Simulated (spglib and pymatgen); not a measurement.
Space group Cmcm (No. 63); a = 7.1158 Å, b = 10.8126 Å, c = 4.8275 Å, α = β = γ = 90.00°

```json
[
 {"atom": "Dy", "site": "4c", "symmetry": "m2m", "x": "0.0000", "y": "0.3647", "z": "0.2500"},
 {"atom": "Cd", "site": "4c", "symmetry": "m2m", "x": "0.0000", "y": "0.1750", "z": "0.7500"},
 {"atom": "Cd", "site": "8g", "symmetry": "..m", "x": "0.2143", "y": "0.0942", "z": "0.2500"}
]
```

Question: Generate every atomic position in the conventional cell.

Answer: 16 atoms, in fractional coordinates:

| atom | x | y | z |
|---|---|---|---|
| Dy | 0.0000 | 0.3647 | 0.2500 |
| Dy | 0.0000 | 0.6353 | 0.7500 |
| Dy | 0.5000 | 0.1353 | 0.7500 |
| Dy | 0.5000 | 0.8647 | 0.2500 |
| Cd | 0.0000 | 0.1750 | 0.7500 |
| Cd | 0.0000 | 0.8250 | 0.2500 |
| Cd | 0.5000 | 0.3250 | 0.2500 |
| Cd | 0.5000 | 0.6750 | 0.7500 |
| Cd | 0.2143 | 0.0942 | 0.2500 |
| Cd | 0.2143 | 0.9058 | 0.7500 |
| Cd | 0.2857 | 0.4058 | 0.7500 |
| Cd | 0.2857 | 0.5942 | 0.2500 |
| Cd | 0.7143 | 0.4058 | 0.7500 |
| Cd | 0.7143 | 0.5942 | 0.2500 |
| Cd | 0.7857 | 0.0942 | 0.2500 |
| Cd | 0.7857 | 0.9058 | 0.7500 |

Structure: Materials Project mp-11295, relaxed with DFT. (spglib and pymatgen; tolerance 0.01 Å.)
